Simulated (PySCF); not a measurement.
Metal–ligand bonds in Zn(F)1–Y. Isolated molecules, 0 K electronic values unless said otherwise. One relaxed conformer stands for each flexible species; it need not be the lowest. Multiplicities are imposed; where one is given, others were not computed. Strings in code marks are SMILES.

The charge on the central atom (Mulliken) from two functionals at the same geometries (PBE-D3(BJ)/def2-SVP), both in PySCF: PBE-D3(BJ)/def2-TZVP and B3LYP-D3(BJ)/def2-TZVP. B3LYP has the VWN-RPA correlation part, as in Gaussian. 

```tsv
species	B3LYP-D3(BJ)/def2-TZVP (e)
Y = Cl ([Zn(F)(Cl)])	0.77
Y = F ([Zn(F)2])	0.94
Y = Br ([Zn(F)(Br)])	0.72
Y = OH ([Zn(F)(OH)])	0.77
Y = NH2 ([Zn(F)(NH2)])	0.65
Y = CH3 ([Zn(F)(CH3)])	0.60
```

Q: What does PBE-D3(BJ)/def2-TZVP give for each?

A: 
- Y = Cl ([Zn(F)(Cl)]): 0.68
- Y = F ([Zn(F)2]): 0.83
- Y = Br ([Zn(F)(Br)]): 0.64
- Y = OH ([Zn(F)(OH)]): 0.66
- Y = NH2 ([Zn(F)(NH2)]): 0.55
- Y = CH3 ([Zn(F)(CH3)]): 0.50
Over these rows, drawn at random from the members with no instability flagged (it was tested for open shells, ions and some series alone), PBE minus B3LYP-D3(BJ): mean -0.10 e, from -0.11 e to -0.08 e.
